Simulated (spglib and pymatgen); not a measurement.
SnSO$_{4}$ in Pnma

Space group Pnma (No. 62); a = 8.8757 Å, b = 5.3579 Å, c = 7.1782 Å, α = 90.00°, β = 90.00°, γ = 90.00°

| atom | site | symmetry | x | y | z |
|---|---|---|---|---|---|
| Sn | 4c | .m. | 0.2141 | 0.2500 | 0.2202 |
| S | 4c | .m. | 0.0803 | 0.2500 | 0.6759 |
| O | 4c | .m. | 0.0709 | 0.7500 | 0.4004 |
| O | 4c | .m. | 0.2003 | 0.2500 | 0.5304 |
| O | 8d | 1 | 0.1043 | 0.0244 | 0.7935 |

The cell is strained by -2 % along [110]; perpendicular directions and fractional coordinates are kept.

Question: What space group results, and how do the sites split?

Answer: Monoclinic, point group 2/m (order 4, from 8), Pearson symbol mP24. Geometry alone; nothing is said of energy. Sites in one of the equivalent settings:

Space group P2₁/c (No. 14); a = 5.3295 Å, b = 7.1782 Å, c = 8.7460 Å, α = γ = 90.00°, β = 91.02°

| atom | site | symmetry | x | y | z |
|---|---|---|---|---|---|
| Sn | 4e | 1 | 0.2500 | 0.2202 | 0.2141 |
| S | 4e | 1 | 0.2500 | 0.6759 | 0.0803 |
| O | 4e | 1 | 0.7500 | 0.4004 | 0.0709 |
| O | 4e | 1 | 0.2500 | 0.5304 | 0.2003 |
| O | 4e | 1 | 0.0244 | 0.7935 | 0.1043 |
| O | 4e | 1 | 0.5244 | 0.2935 | 0.3957 |

The structure is the DFT-relaxed one (GGA, GGA+U or r2SCAN) of Materials Project entry mp-542967. By spglib and pymatgen, symprec 0.01 Å.
